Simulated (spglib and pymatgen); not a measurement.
An unreduced description of a crystal follows.

```
Er2ReC2
1.0
    0.00000     5.03943     9.75805
   -6.51373     5.03943     0.00000
    0.00000     0.00000     9.75805
C Er Re
8 8 4
Direct
  0.26136   0.80114   0.52380
  0.03622   0.52628   0.93875
  0.53622   0.02628   0.04119
  0.38708   0.67542   0.08789
  0.66194   0.90056   0.60528
  0.88708   0.17542   0.19033
  0.16194   0.40056   0.12322
  0.76136   0.30114   0.00586
  0.88895   0.67355   0.57952
  0.53435   0.52815   0.43412
  0.38895   0.17355   0.69496
  0.74651   0.81599   0.06409
  0.67679   0.38571   0.63381
  0.03435   0.02815   0.54956
  0.17679   0.88571   0.06499
  0.24651   0.31599   0.49527
  0.49349   0.56901   0.16497
  0.42981   0.13269   0.96411
  0.92981   0.63269   0.22865
  0.99349   0.06901   0.90043
```

Task: Find the space group, the conventional cell and the occupied Wyckoff positions.

Result: Orthorhombic, point group mmm, Pearson symbol oP20; the primitive cell holds 20 atoms. Sites, in one of the equivalent choices of origin:

Space group Pnma (No. 62); a = 6.514 Å, b = 5.039 Å, c = 9.758 Å, α = 90.00°, β = 90.00°, γ = 90.00°

```tsv
atom	site	symmetry	x	y	z
Er	4c	.m.	0.0349	0.7500	0.2844
Er	4c	.m.	0.3227	0.2500	0.4423
Re	4c	.m.	0.2818	0.2500	0.1323
C	4c	.m.	0.1754	0.2500	0.9488
C	4c	.m.	0.0497	0.2500	0.2590
```

Coordinates from mp-20799 of the Materials Project (computed, not measured). Worked out with spglib and pymatgen to 0.01 Å.
